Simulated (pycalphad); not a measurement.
Source of the numbers: pycalphad with the COST 507 light-alloy database (1999); pressure 1 atm. These are 1990s assessments: newer ones move some temperatures and phases. The system is extrapolated from its subsystems; higher-order compounds may be missing. Phase fractions are per mole of atoms.

Task: Give the equilibrium state of Mg-0.44Cr-0.29Mn (at.%) at 975 K.

Result: liquid, fraction 0.995, with <0.01 Cr, 0.18 Mn at.%; bcc, fraction 0.005, with 80.5 Cr, 19.5 Mn at.%.

Task: Give the equilibrium state of Mg-0.44Cr-0.29Mn (at.%) at 800 K.

Result: hcp, fraction 0.994, with <0.01 Cr, 0.11 Mn at.%; bcc, fraction 0.006, with 71.9 Cr, 28.1 Mn at.%; CR3MN5, fraction 0.000, with 37.5 Cr, 62.5 Mn at.%.

Database names, with the compositions (at.%) that they take in these runs: CR3MN5: Mn 62 Cr 38.
